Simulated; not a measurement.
Output of an unnamed-code run (abridged):

```
WARN the atoms were moved onto the symmetric positions of the space group found under crystal.symmetry.tolerance 1.0e-5 (fractional …
WARN dft: RAYON_NUM_THREADS=1 ignored (pool sized by the plan → 1); use --threads N
Pseudopotentials: kind: paw
Pseudopotential: Ba, paw, valence charge 10
Pseudopotential: Mg, paw, valence charge 10
Pseudopotential: As, paw, valence charge 15
Crystal: 5 atoms, lattice volume = 134.620 Å³
Basis set: ecut = 420.4159175005146 eV, 2623 PW (Γ)
Bands: 36, of which v1, the nominal top of the filled ones, is band 30 counted from 1 (29 counted from 0)
Symmetry: 12 space group operations
Space group: P-3m1 (ITA 164), of the structure as read, at distance tolerance 5.1e-5 Å
k-points: 24 of 144
PAW frozen core: Ba, regenerated for the run's functional, and the local potential with it
PAW frozen core: Mg, regenerated for the run's functional, and the local potential with it
PAW frozen core: As, regenerated for the run's functional, and the local potential with it
Initial density: superposition of atomic densities (neutral atoms: chi_scale 0, normalization atom), corrected by the library's trained network
Initial wavefunctions: pseudopotential atomic-orbital guess
Eigensolver: davidson
Functional: x = slater, c = lda
SCF iter   1: F=—  HF=-19135.026603 eV  |F-HF|=—  |Δ(HF+E_count)|=         —  Δρ=5.17e-3  dr2=1.70e-2  ethr=1.77e-3  ⟨swp⟩=4.7  Hψ=3058  notcnv=0  defer=84
all-band conjugate gradients solve this SCF's bands
preconditioner: auto → Resta (q_TF=auto, 2.385 Å⁻¹)
SCF iter   2: F=—  HF=-19135.017541 eV  |F-HF|=—  |Δ(HF+E_count)|=   9.06e-3  Δρ=2.38e-3  dr2=5.47e-3  ethr=2.84e-5  ⟨swp⟩=2.1  Hψ=1828  notcnv=0  defer=95
SCF iter   3: F=—  HF=-19135.016480 eV  |F-HF|=—  |Δ(HF+E_count)|=   1.06e-3  Δρ=6.53e-4  dr2=7.29e-4  ethr=9.12e-6  ⟨swp⟩=2.7  Hψ=1574  notcnv=0  defer=95
SCF iter   4: F=—  HF=-19135.016409 eV  |F-HF|=—  |Δ(HF+E_count)|=   7.12e-5  Δρ=2.09e-4  dr2=8.73e-5  ethr=1.21e-6  ⟨swp⟩=2.0  Hψ=1597  notcnv=0  defer=95
SCF iter   5: F=—  HF=-19135.016404 eV  |F-HF|=—  |Δ(HF+E_count)|=   4.64e-6  Δρ=4.21e-5  dr2=3.39e-6  ethr=1.45e-7  ⟨swp⟩=2.0  Hψ=961  notcnv=0  defer=49
SCF iter   6: F=—  HF=-19135.016405 eV  |F-HF|=—  |Δ(HF+E_count)|=   6.99e-7  Δρ=8.86e-6  dr2=1.91e-7  ethr=5.65e-9  ⟨swp⟩=2.2  Hψ=1411  notcnv=0  defer=50
SCF iter   7: F=—  HF=-19135.016405 eV  |F-HF|=—  |Δ(HF+E_count)|=   3.95e-8  Δρ=3.98e-6  dr2=4.16e-8  ethr=1.67e-10  ⟨swp⟩=12.6  Hψ=5482  notcnv=0
SCF iter   8: F=-19135.016405 eV  HF=-19135.016405 eV  |F-HF|=6.33e-10  |Δ(HF+E_count)|=   4.13e-8  Δρ=1.28e-6  dr2=3.75e-9  ethr=6.94e-11  ⟨swp⟩=4.8  Hψ=3246  notcnv=0
SCF 1 converged in 8 iterations: F = -19135.016405 eV  dr2 = 3.75e-9
SCF converged after 8 iterations
Free energy (F): -19135.016405 eV
Harris-Foulkes:  -19135.016405 eV  (|F-HF|=6.33e-10)
Internal energy: -19135.016405 eV  (E = F + TS)
E sigma→0 (E₀):  -19135.016405 eV
Fermi energy:    6.851220 eV
--- Per-component energies (eV) ---
  E_band       = -1260.216481
  E_kinetic    = 530.033018
  E_local      = -7919.730230  (includes V_loc(G=0)·N_el)
  E_nonlocal   = -1077.962493
  E_hartree    = 3611.327599
  E_xc         = -383.762974
  E_vxc        = -371.702251  (∫ρ·V_xc dr)
  E_paw        = -9108.303756  (= ΣΔE_a)
  E_vpaw       = 356.489369  (= ΣTr[D̂ρ^β])
  E_aug_tail   = 0.000019  (compensation charges beyond the density's cutoff)
  E_ewald      = -4791.351521
  E_core_change = 4.733934  (= ΣΔE_core)
  E_smearing   = -0.000000  (= −TS)
  E_closure    = -0.000000  (closes the sum)
  Σ components = -19135.016405   (vs F -19135.016405, Δ=0.00e0)
--- Forces (eV/Å), atoms counted from 1 ---
  atom   1  Ba     0.00000000    -0.00000000     0.00000000
  atom   2  Mg     0.00000000     0.00000000    -0.03138814
  atom   3  Mg    -0.00000000    -0.00000000     0.03138814
  atom   4  As    -0.00000000    -0.00000000     0.17047447
  atom   5  As     0.00000000     0.00000000    -0.17047447
  max |Σ_I F_I| component: 8.10e-18 eV/Å
--- Stress (GPa, compression-positive) ---
       -2.249383      -0.000000       0.000000
       -0.000000      -2.249383       0.000000
        0.000000       0.000000      -2.494187
  P = ⅓ Tr σ = -2.3310 GPa (-23.310 kbar)
  The stress holds the Pulay correction. Without it, at fixed plane waves, as pw.x and ABINIT print it: P = -2.3426 GPa
--- Band table (eV; the first three rows and the last of 24) ---
  k-point 0: bands = ["-67.7119", "-67.7104", "-35.1464", "-35.1394", "-35.1385", "-35.1385", "-35.1320", "-35.1320", "-27.2174", "-27.2174", "-27.2173", "-27.2173", "-27.2155", "-27.2154", "-27.2103", "-27.2103", "-27.2102", "-27.2102", "-20.4093", [...]
  k-point 1: bands = ["-67.7119", "-67.7104", "-35.1463", "-35.1394", "-35.1385", "-35.1385", "-35.1320", "-35.1320", "-27.2174", "-27.2174", "-27.2173", "-27.2173", "-27.2155", "-27.2154", "-27.2103", "-27.2103", "-27.2102", "-27.2102", "-20.4093", [...]
  k-point 2: bands = ["-67.7119", "-67.7104", "-35.1463", "-35.1394", "-35.1385", "-35.1385", "-35.1320", "-35.1320", "-27.2174", "-27.2174", "-27.2173", "-27.2173", "-27.2155", "-27.2153", "-27.2103", "-27.2103", "-27.2103", "-27.2103", "-20.4093", [...]
  k-point 23: bands = ["-67.7111", "-67.7111", "-35.1450", "-35.1450", "-35.1397", "-35.1333", "-35.1333", "-35.1312", "-27.2175", "-27.2175", "-27.2174", "-27.2174", "-27.2152", "-27.2152", "-27.2103", "-27.2102", "-27.2102", "-27.2102", [...]
```

The structure:

```xyz
5
Lattice="4.4795 0.0000 0.0000 -2.2398 3.8794 0.0000 0.0000 0.0000 7.7467" Properties=species:S:1:pos:R:3 pbc="T T T"
Ba     0.0000     0.0000     0.0000
Mg     2.2398     1.2931     2.9225
Mg     0.0000     2.5862     4.8242
As     2.2398     1.2931     5.6145
As     0.0000     2.5862     2.1322
```

Problem. Reconstruct the input of this run.

Solution. Other spellings and defaults could give the same log, and not every line can be read from it. The input that was run (DFT, LDA (PW92), plane waves, default PAW files made with PBE):

Input for the unnamed code:
```yaml
crystal:
  lattice:
    - [4.47950100, 0.00000000, 0.00000000]
    - [-2.23975100, 3.87936200, 0.00000000]
    - [0.00000000, 0.00000000, 7.74675000]
  atoms:
    - { symbol: Ba, position: [0.00000000, 0.00000000, 0.00000000] }
    - { symbol: Mg, position: [0.66666700, 0.33333300, 0.37726000] }
    - { symbol: Mg, position: [0.33333300, 0.66666700, 0.62274000] }
    - { symbol: As, position: [0.66666700, 0.33333300, 0.72476000] }
    - { symbol: As, position: [0.33333300, 0.66666700, 0.27524000] }
basis:
  ecutwfc: 30.9 Ry
kpoints:
  mp_grid: { grid: [6, 6, 4] }
hamiltonian:
  xc: lda
  pseudopotentials: { kind: paw }
scf:
  occupations: { method: fixed }
output:
  forces: true
  eigenvalues: true
  stress: true
```

The starting cell comes from a database of computed structures (which also holds hypothetical and non-ambient phases and stackings), without a prior relaxation at this level. Its lattice was rescaled by up to half a per cent. The unnamed code's pressure includes its estimate of the finite-basis (Pulay) stress.

The unnamed code is a program for electronic structure.
